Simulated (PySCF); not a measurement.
Gas-phase reaction: SnHCl3 + 3 HCl ⇌ SnH4 + 3 Cl2

Energies from PySCF, thermal terms from the rigid-rotor harmonic-oscillator model, ideal gas at 1 bar. † marks an energy on the PBE0/def2-TZVP geometry and frequencies. MP2 and CCSD(T) freeze the core. All species are closed-shell singlets. Sn: scalar-relativistic def2 core potential, no spin-orbit coupling. SnHCl3: computed as isolated molecules; such fragments, hydroxides, amides, oligomers or adducts are transient or little studied in the gas. MP2 isn't extrapolated to the basis-set limit; its ΔH°(298 K) is 862.2 kJ in def2-SVP and 820.5 kJ in def2-TZVPP. CCSD(T) isn't extrapolated to the basis-set limit; its ΔH°(298 K) is 814.8 kJ in def2-SVP and 779.4 kJ in def2-TZVPP. The harmonic model lacks anharmonicity and excited electronic states, which grow with temperature; levels with a mode under 35 cm⁻¹ are left out. Soft modes under 120 cm⁻¹ make the harmonic entropy rough for SnHCl3.

```json
[
 {"level": "BLYP/def2-TZVP†", "ΔE electronic, kJ": "712", "ΔH°(298 K), kJ": "703", "ΔS°(298 K), J/K": "-9", "ΔG°(1400 K), kJ": "725"},
 {"level": "CCSD(T)/def2-TZVPP†", "ΔE electronic, kJ": "788", "ΔH°(298 K), kJ": "779", "ΔS°(298 K), J/K": "-9", "ΔG°(1400 K), kJ": "801"},
 {"level": "M06-2X/def2-TZVP†", "ΔE electronic, kJ": "799", "ΔH°(298 K), kJ": "790", "ΔS°(298 K), J/K": "-9", "ΔG°(1400 K), kJ": "812"},
 {"level": "MP2/def2-SVP†", "ΔE electronic, kJ": "871", "ΔH°(298 K), kJ": "862", "ΔS°(298 K), J/K": "-9", "ΔG°(1400 K), kJ": "884"},
 {"level": "PBE/def2-TZVP†", "ΔE electronic, kJ": "722", "ΔH°(298 K), kJ": "713", "ΔS°(298 K), J/K": "-9", "ΔG°(1400 K), kJ": "735"},
 {"level": "LDA/def2-TZVP†", "ΔE electronic, kJ": "720", "ΔH°(298 K), kJ": "711", "ΔS°(298 K), J/K": "-9", "ΔG°(1400 K), kJ": "733"}
]
```
ΔH° is lowest at BLYP/def2-TZVP† and highest at MP2/def2-SVP†. No reference value is set beside these.
